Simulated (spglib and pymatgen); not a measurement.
**Ca structure problem**

```xyz
4
Lattice="3.9576 0.0000 0.0000 -1.9788 3.4273 0.0000 0.0000 0.0000 12.8694" Properties=species:S:1:pos:R:3 pbc="T T T"
Ca     0.0000     0.0000     0.0000
Ca     0.0000     0.0000     6.4347
Ca     0.0000     2.2849     3.2174
Ca     1.9788     1.1424     9.6521
```

Q: Determine the space group and list the independent atoms.

A: Hexagonal, point group 6/mmm, Pearson symbol hP4; the primitive cell holds 4 atoms. Sites, in one of the equivalent choices of origin:

Space group P6₃/mmc (No. 194); a = b = 3.958 Å, c = 12.869 Å, α = β = 90.00°, γ = 120.00°

```csv
atom,site,symmetry,x,y,z
Ca,2a,-3m.,0.0000,0.0000,0.0000
Ca,2c,-6m2,0.3333,0.6667,0.2500
```

Coordinates from mp-1183484 of the Materials Project (computed, not measured). Worked out with spglib and pymatgen to 0.01 Å.
